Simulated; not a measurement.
A working input for SrBr2 (P1, 6 atoms in the cell) (DFT, PBEsol, plane waves, default PAW files made with PBE):

Input for the program:
```yaml
# SrBr2
crystal:
  lattice:
    - [-2.925269, 2.925269, 7.352975]
    - [2.925269, -2.925269, 7.352975]
    - [2.925269, 2.925269, -7.352975]
  atoms:
    - { symbol: Sr, position: [0.495686, 0.503805, 0.000665] }
    - { symbol: Sr, position: [0.249270, 0.745001, 0.488774] }
    - { symbol: Br, position: [0.294412, 0.291333, -0.000317] }
    - { symbol: Br, position: [0.045176, 0.549210, 0.510085] }
    - { symbol: Br, position: [0.466364, 0.963564, 0.516649] }
    - { symbol: Br, position: [0.699091, 0.697086, -0.015855] }
kpoints:
  mp_grid:
    grid: [3, 3, 4]
hamiltonian:
  xc: pbesol
  pseudopotentials:
    kind: paw
scf:
  occupations:
    method: gaussian
    width: 0.1 eV
output:
  forces: true
  eigenvalues: true
  stress: true
```

The run converged in 6 iterations: free energy E − TS (on the zero of these files) -17942.8138 eV; top of the valence band (on the code's own zero) 0.65 eV; gap on the k-point mesh 4.70 eV; pressure 0.34 GPa; largest force (vector length) 0.261 eV/Å. Each of these slips is then made, one at a time:

(1)
```diff
-    - { symbol: Sr, position: [0.495686, 0.503805, 0.000665] }
-    - { symbol: Sr, position: [0.249270, 0.745001, 0.488774] }
-    - { symbol: Br, position: [0.294412, 0.291333, -0.000317] }
-    - { symbol: Br, position: [0.045176, 0.549210, 0.510085] }
-    - { symbol: Br, position: [0.466364, 0.963564, 0.516649] }
-    - { symbol: Br, position: [0.699091, 0.697086, -0.015855] }
+    - { symbol: Sr, position_ang: [0.495684, 0.503804, 0.000669] }
+    - { symbol: Sr, position_ang: [0.249271, 0.744999, 0.488774] }
+    - { symbol: Br, position_ang: [0.294414, 0.291330, -0.000316] }
+    - { symbol: Br, position_ang: [0.045175, 0.549210, 0.510083] }
+    - { symbol: Br, position_ang: [0.466364, 0.963566, 0.516649] }
+    - { symbol: Br, position_ang: [0.699092, 0.697086, -0.015853] }
```

(2)
```diff
-    method: gaussian
+    method: fermi
```

Q: What happens in each case?

A: 
(1) Fractional and Cartesian coordinates mixed up. The program stopped before any SCF iteration.
```
SCF: the overlap matrix is not positive definite, so this SCF or pass stopped before solving anything: energies and bands computed with it would not be physical. With PAW pseudopotential files every eigenvalue of that matrix must be above 0; at 19 of 19 k-points the lowest is not, and the worst, at k-point 17 (counted from zero), is -2.9e-1 (as com [...]
```

(2) A value that the program does not know. The program stopped before any SCF iteration.
```
Error: YAML parse error: error: line 23 column 13: unknown occupation method `fermi` (expected fermi_dirac | gaussian | methfessel_paxton | cold | fixed | tetrahedron | tetrahedron_uncorrected | explicit)
  --> <input>:23:13
   |
21 | scf:
22 |   occupations:
23 |     method: fermi
   |             ^ unknown occupation method `fermi` (expected ferm [...]
```

The starting cell was generated: these elements placed on a structure prototype, without a prior relaxation; it need not be a known phase or ordering of this composition. Its atoms were displaced at random. The program's pressure includes its estimate of the finite-basis (Pulay) stress.

Left out of this page: 2 runs of the series outside the window shown, repeating another row's setting, or not comparable; 1 run of the series stopped by limits of time or memory; 1 run of the series on a method kept out of this collection.
